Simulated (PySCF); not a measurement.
Gas-phase reaction: 4 PH₃ = P₄ + 6 H₂

Computed with PySCF and rigid-rotor harmonic-oscillator thermochemistry at 1 bar. Table values come from the NASA 1993 polynomials. † marks an energy on the PBE0/def2-TZVP geometry and frequencies. CCSD(T) freezes the core. All species are closed-shell singlets. CCSD(T) isn't extrapolated to the basis-set limit; its ΔH°(298 K) is 171.2 kJ in def2-SVP and 75.4 kJ in def2-TZVPP. The harmonic model lacks anharmonicity and excited electronic states, which grow with temperature; levels with a mode under 35 cm⁻¹ are left out. The table's entry may be an old estimate for P₄ (not checked at source).

```csv
level,"ΔH°(298 K), kJ",minus table,"ΔG°(1400 K), kJ"
table,37.2,-,-336.3
CCSD(T)/def2-SVP†,171.2,134.0,-197.4
HF/def2-TZVP†,231.3,194.1,-137.4
M06-2X/def2-TZVP†,7.5,-29.7,-361.1
PBE0/def2-QZVP†,72.8,35.6,-295.8
PBE0/def2-SVP†,150.1,112.9,-218.5
```
